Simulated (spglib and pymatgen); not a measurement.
**Sr2Cu6P5: one structure**

```
CELL_PARAMETERS angstrom
     -2.05278     2.05278    12.31499
      2.05278    -2.05278    12.31499
      2.05278     2.05278   -12.31499
ATOMIC_POSITIONS crystal
  Sr 0.64893 0.64893 0.00000
  Sr 0.35107 0.35107 0.00000
  Cu 0.44784 0.94784 0.50000
  Cu 0.55216 0.05216 0.50000
  Cu 0.94784 0.44784 0.50000
  Cu 0.05216 0.55216 0.50000
  Cu 0.75000 0.25000 0.50000
  Cu 0.25000 0.75000 0.50000
  P  0.50000 0.50000 0.00000
  P  0.89615 0.89615 0.00000
  P  0.10385 0.10385 0.00000
  P  0.80173 0.80173 0.00000
  P  0.19827 0.19827 0.00000
```

Q: Convert this structure to an XYZ file.

A: 
```xyz
13
Lattice="-2.0528 2.0528 12.3150 2.0528 -2.0528 12.3150 2.0528 2.0528 -12.3150" Properties=species:S:1:pos:R:3 pbc="T T T"
Sr     0.0000     0.0000    15.9831
Sr     0.0000     0.0000     8.6469
Cu     2.0528     0.0000    11.0303
Cu     0.0000     2.0528     1.2847
Cu     0.0000     2.0528    11.0303
Cu     2.0528     0.0000     1.2847
Cu     0.0000     2.0528     6.1575
Cu     2.0528     0.0000     6.1575
P      0.0000     0.0000    12.3150
P      0.0000     0.0000    22.0722
P      0.0000     0.0000     2.5578
P      0.0000     0.0000    19.7466
P      0.0000     0.0000     4.8834
```

The structure is the DFT-relaxed one (GGA, GGA+U or r2SCAN) of Materials Project entry mp-1104000. Analysis: spglib and pymatgen, 0.01 Å.
